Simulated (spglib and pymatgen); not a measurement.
## CeSb2Au: one structure

```yaml
crystal:
  lattice:
    - [4.44389, 0.00000, 0.00000]
    - [0.00000, 4.44389, 0.00000]
    - [0.00000, 0.00000, 10.25481]
  atoms:
    - { symbol: Ce, position: [0.00000, 0.50000, 0.75365] }
    - { symbol: Ce, position: [0.50000, 0.00000, 0.24635] }
    - { symbol: Sb, position: [0.50000, 0.50000, 0.00000] }
    - { symbol: Sb, position: [0.00000, 0.00000, 0.00000] }
    - { symbol: Sb, position: [0.00000, 0.50000, 0.32298] }
    - { symbol: Sb, position: [0.50000, 0.00000, 0.67702] }
    - { symbol: Au, position: [0.50000, 0.50000, 0.50000] }
    - { symbol: Au, position: [0.00000, 0.00000, 0.50000] }
```

### Question
Determine the space group and list the independent atoms.

### Answer
Tetragonal, point group 4/mmm, Pearson symbol tP8; the primitive cell holds 8 atoms. Sites, in one of the equivalent choices of origin:

Space group P4/nmm, origin choice 1 (No. 129); a = b = 4.444 Å, c = 10.255 Å, α = β = γ = 90.00°

```csv
atom,site,symmetry,x,y,z
Ce,2c,4mm,0.5000,0.0000,0.2464
Sb,2a,-4m2,0.0000,0.0000,0.0000
Sb,2c,4mm,0.0000,0.5000,0.3230
Au,2b,-4m2,0.5000,0.5000,0.5000
```

The structure is the DFT-relaxed one (GGA, GGA+U or r2SCAN) of Materials Project entry mp-1079698. (spglib and pymatgen; tolerance 0.01 Å.)
